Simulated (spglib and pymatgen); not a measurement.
```cif
data_F12Li2Ni2Rh2
_chemical_formula_sum 'Li2 Ni2 Rh2 F12'
_space_group_name_H-M_alt 'P42nm'
_space_group_IT_number 102
_space_group_name_Hall 'P 4n -2n'
_cell_length_a 4.70643
_cell_length_b 4.70643
_cell_length_c 9.31922
_cell_angle_alpha 90.000
_cell_angle_beta 90.000
_cell_angle_gamma 90.000
loop_
_atom_site_label
_atom_site_type_symbol
_atom_site_symmetry_multiplicity
_atom_site_Wyckoff_symbol
_atom_site_fract_x
_atom_site_fract_y
_atom_site_fract_z
_atom_site_occupancy
Li1 Li 2 a 0.00000 0.00000 0.99929 1
Ni1 Ni 2 a 0.00000 0.00000 0.66866 1
Rh1 Rh 2 a 0.00000 0.00000 0.33259 1
F1 F 4 c 0.30610 0.30610 0.99881 1
F2 F 4 c 0.30399 0.30399 0.66722 1
F3 F 4 c 0.30249 0.30249 0.33370 1
```

Q: With the formal charges Li +1, Ni +2, Rh +3, F -1, give the electrostatic site potentials and the Ewald energy per formula unit.

A: Ewald energy -109.62 eV per LiNiRhF6 (-10576 kJ/mol). Potentials: Li (2a) -14.65 V, Ni (2a) -21.63 V, Rh (2a) -28.73 V, F (4c at 0.306, 0.306, 0.999) 12.26 V, F (4c at 0.304, 0.304, 0.667) 12.55 V, F (4c at 0.302, 0.302, 0.334) 12.77 V (zero of potential: the cell average). This is the point-charge term alone, without repulsion, polarisation or covalency.

The structure is the DFT-relaxed one (GGA, GGA+U or r2SCAN) of Materials Project entry mp-1222366. Worked out with spglib and pymatgen to 0.01 Å.
